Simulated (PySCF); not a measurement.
Gas-phase reaction: ZrOCl2 + 3 F + 2 ClO ⇌ ZrCl4 + 3 FO

Method: PySCF energies plus ideal-gas RRHO corrections (1 bar). † marks an energy on the PBE0/def2-TZVP geometry and frequencies. Open shells (unrestricted): F (multiplicity 2, electronic degeneracy 6), ClO (multiplicity 2, electronic degeneracy 4), FO (multiplicity 2, electronic degeneracy 4); the rest are closed-shell singlets. Spin-orbit splitting is ignored; it lowers the true energy and changes the entropy of F, ClO, FO. Zr: scalar-relativistic def2 core potential, no spin-orbit coupling. ZrOCl2: computed as isolated molecules; such fragments, hydroxides, amides, oligomers or adducts are transient or little studied in the gas. The harmonic model lacks anharmonicity and excited electronic states, which grow with temperature; levels with a mode under 35 cm⁻¹ are left out. Soft modes under 120 cm⁻¹ make the harmonic entropy rough for ZrOCl2, ZrCl4.

ΔH° and ΔS° at 298 K: BLYP/def2-TZVP† -419 kJ, -257 J/K; PBE/def2-TZVP† -452 kJ, -257 J/K; PBE0/def2-QZVP† -371 kJ, -257 J/K; PBE0/def2-SVP† -462 kJ, -257 J/K.

Question: With the heat capacities included, give log10 K (1 bar) at 600, 1200, 1800, 2000, 2500 K from BLYP/def2-TZVP†, PBE/def2-TZVP†, PBE0/def2-QZVP†, PBE0/def2-SVP†.

Answer: 
```csv
T (K),BLYP/def2-TZVP†,PBE/def2-TZVP†,PBE0/def2-QZVP†,PBE0/def2-SVP†
600,23.0,25.9,18.8,26.7
1200,4.7,6.1,2.6,6.5
1800,-1.5,-0.5,-2.9,-0.2
2000,-2.7,-1.9,-4.0,-1.6
2500,-4.9,-4.2,-5.9,-4.0
```
